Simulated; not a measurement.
## Sensitivity of a calculation on HfPt3 (P1, 4 atoms in the cell) to its settings

```
CELL_PARAMETERS angstrom
      0.00000     3.48270     3.48270
      3.48270     0.00000     3.48270
      3.48270     3.48270     0.00000
ATOMIC_POSITIONS crystal
  Hf 0.00812 0.01459 0.98209
  Pt 0.49895 0.49226 0.50327
  Pt 0.24372 0.24441 0.26288
  Pt 0.74921 0.74874 0.75176
```

Base run A: PBE, self-consistent single point.

Its settings: basis.ecutwfc = 30.9 Ry; kpoints.mp_grid.grid = 7 7 7; hamiltonian.xc = pbe; hamiltonian.pseudopotentials = {kind: paw} (the program's default PAW files); scf.occupations.method = fermi_dirac; scf.occupations.width = 0.0073 Ry.

The starting cell was generated: these elements placed on a structure prototype, without a prior relaxation; it need not be a known phase or ordering of this composition. Its atoms were displaced at random. Spin polarisation is off. In the base run, with a pressure of about -26 GPa the cell is away from its equilibrium volume at this level. The program's pressure includes its estimate of the finite-basis (Pulay) stress.

ΔF is the free energy per atom less that of run A. 

Run A gave: pressure (GPa) -26.09; largest force (eV/Å) 0.034; k-points 172; valence electrons 80.

Runs:
- B: scf.occupations.width: 0.0073 Ry → 0.022 Ry
- C: 2 x 1 x 1 supercell, mesh divided and rounded up; kpoints.mp_grid.grid: 7 7 7 → 4 7 7
- D: kpoints.mp_grid.shift: default → 0 0 0.5
- E: crystal.symmetry.detect: default → false
- F: scf.mixing.algorithm: default (the program chose MSR1) → anderson; scf.mixing.beta: default → 0.2
- G: scf.mixing.preconditioner: default (the program chose Kerker) → kerker; scf.mixing.q_tf: default → 3

Q: What does run D change against A?

A: The free energy hardly moves (within 1 meV/atom), the pressure moves little (-26.09 to -26.03 GPa) and the largest force goes from 0.034 to 0.043 eV/Å.

Q: What does run B change against A?

A: The free energy falls by 109 meV/atom, the pressure goes from -26.09 to -25.11 GPa and the largest force goes from 0.034 to 0.073 eV/Å.

```csv
run,ΔF (meV/atom),pressure (GPa),largest force (eV/Å),k-points,valence electrons
A,0.00,-26.09,0.034,172,80
B,-108.9,-25.11,0.073,172,80
C,-0.09,-26.05,0.034,99,160
D,-0.34,-26.03,0.043,172,80
E,0.00,-26.09,0.034,172,80
F,0.00,-26.09,0.034,172,80
G,0.00,-26.09,0.034,172,80
```

Keys are those of the program.
